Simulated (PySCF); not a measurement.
Gas-phase reaction: 3 InH + 3 C4H10 (isobutane) = 3 In(CH3)3 + C3H6 (propylene)

Method: PySCF energies plus ideal-gas RRHO corrections (1 bar). † marks an energy on the PBE0/def2-TZVP geometry and frequencies. CCSD(T) freezes the core. All species are closed-shell singlets. B3LYP is the form with VWN-RPA correlation. In: scalar-relativistic def2 core potential, no spin-orbit coupling. Methyl groups turn as free rotors in In(CH3)3. InH: computed as isolated molecules; such fragments, hydroxides, amides, oligomers or adducts are transient or little studied in the gas. CCSD(T) isn't extrapolated to the basis-set limit. The harmonic model lacks anharmonicity and excited electronic states, which grow with temperature; levels with a mode under 35 cm⁻¹ are left out. Internal rotation in C4H10 (isobutane), C3H6 (propylene) is treated as a harmonic vibration of one conformer, which makes the entropy rough. Soft modes under 120 cm⁻¹ make the harmonic entropy rough for In(CH3)3.

ΔH° and ΔS° at 298 K: B3LYP/def2-TZVP† 96 kJ, -124 J/K; CCSD(T)/def2-SVP† 166 kJ, -124 J/K; HF/def2-TZVP† 150 kJ, -124 J/K; PBE/def2-TZVP† 53 kJ, -124 J/K; PBE0/def2-SVP† 143 kJ, -124 J/K.

### Question
With the heat capacities included, give log10 K (1 bar) at 600, 800, 1000, 1800, 2500 K from B3LYP/def2-TZVP†, CCSD(T)/def2-SVP†, HF/def2-TZVP†, PBE/def2-TZVP†, PBE0/def2-SVP†.

### Answer
```csv
T (K),B3LYP/def2-TZVP†,CCSD(T)/def2-SVP†,HF/def2-TZVP†,PBE/def2-TZVP†,PBE0/def2-SVP†
600,-14.5,-20.6,-19.2,-10.8,-18.6
800,-12.2,-16.8,-15.7,-9.4,-15.3
1000,-10.8,-14.5,-13.7,-8.6,-13.3
1800,-8.5,-10.5,-10.1,-7.2,-9.8
2500,-7.8,-9.2,-8.9,-6.9,-8.7
```
